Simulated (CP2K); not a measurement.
Two runs for the C K edge of 3-isocyanothiophene. Run A: CP2K XAS_TDP, all-electron GAPW, PBEh(45%), aug-cc-pVDZ, TDA, no relativity. Run B differs in one setting.

First lines with a strength over 0.0015. A:

```tsv
atom	energy (eV)	states	strength, one atom
C1 (bonded to N)	281.46	1	0.0656
	281.63	1	0.0719
	286.85	1	0.0017
	287.23	1	0.0060
	287.77	1	0.0024
C3 (bonded to 2 C and N)	283.05	1	0.0424
	285.40	1	0.0042
	286.05	1	0.0047
	286.65	1	0.0043
	286.86	1	0.0040
C4 (bonded to 2 C and H)	281.84	1	0.0481
	283.61	1	0.0049
	284.80	1	0.0122
	285.09	1	0.0063
	285.80	1	0.0032
C5 (bonded to C, S and H)	281.90	1	0.0506
	284.45	1	0.0322
	285.25	1	0.0139
	286.13	1	0.0044
	286.41	1	0.0022
C7 (bonded to C, S and H)	281.74	1	0.0490
	284.57	1	0.0301
	285.45	1	0.0140
	286.16	1	0.0079
	286.34	1	0.0039
```

B:

```tsv
atom	energy (eV)	states	strength, one atom
C1 (bonded to N)	285.17	1	0.0759
	285.22	1	0.0806
	291.92	1	0.0022
	292.23	1	0.0023
	292.34	1	0.0058
C3 (bonded to 2 C and N)	287.16	1	0.0546
	290.43	1	0.0037
	291.03	1	0.0145
	291.48	1	0.0270
	291.92	1	0.0021
C4 (bonded to 2 C and H)	285.87	1	0.0583
	288.68	1	0.0033
	289.51	1	0.0205
	290.22	1	0.0112
	290.89	1	0.0054
C5 (bonded to C, S and H)	285.92	1	0.0589
	288.81	1	0.0447
	289.95	1	0.0200
	291.17	1	0.0024
	291.50	1	0.0029
C7 (bonded to C, S and H)	285.80	1	0.0572
	288.94	1	0.0429
	290.13	1	0.0215
	291.18	1	0.0061
	291.47	1	0.0042
```

Which was it: the functional, GW2X switched on, the basis, scalar relativity switched on?

The functional (functional from PBEh(45%) to PBEh(60%); the lines alone don't name the new value). A functional moves all lines by electronvolts and changes their spacings and strengths. Against PBEh(45%) in aug-cc-pVDZ, the leading lines move by +3.71 eV (C1, to 285.17), +4.11 eV (C3, to 287.16), +4.03 eV (C4, to 285.87), +4.02 eV (C5, to 285.92) and +4.06 eV (C7, to 285.80); the strength of C1's goes from 0.0656 to 0.0759. The next line of C1 over the strength cut lies 0.05 eV higher, against 0.17.

Wall times in the study that this comes from, which may hold more runs than are used here (CP2K, core-level spectrum, C5H3NS, 10 atoms, basis aug-cc-pVDZ), all on 2 threads of Arm Neoverse V2, shared host:

| level | wall time |
| --- | --- |
| PBEh(45%), all-electron | 96 s |
| PBEh(60%), all-electron | 92 s |

[Banner, clock and machine lines of the logs are left out without a mark of their own.]

[Logs are printed without paths, hosts, clocks, repeated set-up lines and the standing remarks that a program may print on its own settings, such as how far it seeks lower states.]

[Hosts, paths, dates, database ids (printed as entryN), source tags and the programs' standing remarks are cut or masked in the printed files.]
